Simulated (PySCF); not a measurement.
All values below come from PBE0-D3(BJ)/def2-TZVP run with PySCF. All species are isolated molecules in the gas phase. 

Reference species (SMILES): `[I]` (neutral, multiplicity 2).

The dipole moment is 0.00 D.

Changed species: `[AlH2]` (radical fragment; the reference has radical fragment).

**Question.** Predict the effect on the dipole moment.

**Answer.** the dipole moment increases by 0.43 D, to 0.43 D.
